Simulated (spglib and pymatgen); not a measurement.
Space group Pnma (No. 62); a = 6.497 Å, b = 7.156 Å, c = 4.143 Å, α = β = γ = 90.00°

| atom | site | symmetry | x | y | z |
|---|---|---|---|---|---|
| Yb | 4c | .m. | 0.3865 | 0.2500 | 0.0671 |
| F | 4c | .m. | 0.0386 | 0.2500 | 0.9279 |
| F | 8d | 1 | 0.1823 | 0.0524 | 0.3822 |

All F atoms are moved by 0.15 Å along [100], the rest is kept.

Problem. What space group results, and how do the sites split?

Solution. Orthorhombic, point group mm2 (order 4, from 8), Pearson symbol oP16. (No energy is implied.) Sites in one of the equivalent settings:

Space group Pmc2₁ (No. 26); a = 7.1562 Å, b = 4.1428 Å, c = 6.4973 Å, α = 90.00°, β = 90.00°, γ = 90.00°

```
atom  site  symmetry       x       y       z
----  ----  --------  ------  ------  ------
Yb      2b       m..  0.5000  0.3171  0.1135
Yb      2a       m..  0.0000  0.1829  0.8865
F       2b       m..  0.5000  0.1779  0.4845
F       2a       m..  0.0000  0.6779  0.0617
F       4c         1  0.1976  0.1322  0.2054
F       4c         1  0.3024  0.6322  0.3408
```

Coordinates from mp-22072 of the Materials Project (computed, not measured). By spglib and pymatgen, symprec 0.01 Å.
